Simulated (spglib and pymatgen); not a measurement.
LaMg2: a form to analyse

This cell was written in a non-standard basis with a shifted origin.

```
LaMg2
1.0
   -6.21607     0.00000   -10.12909
    0.00000     0.00000    10.12909
   -3.10804     5.38327    10.12909
La Mg
4 8
Direct
  0.91308   0.46739   0.68813
  0.91308   0.11057   0.68813
  0.24641   0.61057   0.02146
  0.24641   0.96739   0.02146
  0.40977   0.28898   0.18482
  0.40977   0.77907   0.69473
  0.23980   0.27907   0.52476
  0.74972   0.78898   0.52476
  0.74972   0.29889   0.01485
  0.57974   0.03898   0.35479
  0.91969   0.79889   0.18482
  0.57974   0.53898   0.35479
```

Find the space group, the conventional cell and the occupied Wyckoff positions.

Hexagonal, point group 6/mmm, Pearson symbol hP12; the primitive cell holds 12 atoms. Sites, in one of the equivalent choices of origin:

Space group P6₃/mmc (No. 194); a = 6.216 Å, b = 6.216 Å, c = 10.129 Å, α = 90.00°, β = 90.00°, γ = 120.00°

```json
[
 {"atom": "La", "site": "4f", "symmetry": "3m.", "x": "0.3333", "y": "0.6667", "z": "0.0716"},
 {"atom": "Mg", "site": "2a", "symmetry": "-3m.", "x": "0.0000", "y": "0.0000", "z": "0.0000"},
 {"atom": "Mg", "site": "6h", "symmetry": "mm2", "x": "0.3399", "y": "0.1700", "z": "0.2500"}
]
```

Structure: Materials Project mp-1095697, relaxed with DFT. Worked out with spglib and pymatgen to 0.01 Å.
